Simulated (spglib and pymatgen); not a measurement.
**Mg2FeB2Ir5 in P4/mbm**

Space group P4/mbm (No. 127); a = b = 9.4595 Å, c = 2.9229 Å, α = β = γ = 90.00°

```
atom  site  symmetry       x       y       z
----  ----  --------  ------  ------  ------
Mg      4g      m.2m  0.3237  0.1763  0.0000
Fe      2a     4/m..  0.0000  0.0000  0.0000
B       4g      m.2m  0.1260  0.3740  0.0000
Ir      2c      m.mm  0.0000  0.5000  0.5000
Ir      8j       m..  0.0707  0.2140  0.5000
```

Task: Decompose the zone-centre vibrations into irreducible representations and say which are IR or Raman active.

Result: Point group 4/mmm, 20 atoms in the primitive cell, 60 modes. Γ = 4A1g + 4A2g + 4B1g + 4B2g + 4Eg + 2A1u + 5A2u + 4B1u + B2u + 12Eu. Acoustic: A2u + Eu. IR active: 4A2u + 11Eu. Raman active: 4A1g + 4B1g + 4B2g + 4Eg. Silent: 4A2g + 2A1u + 4B1u + B2u. (Labels as in phonopy's character tables, standard setting.)

Structure: Materials Project mp-1188243, relaxed with DFT. Worked out with spglib and pymatgen to 0.01 Å.
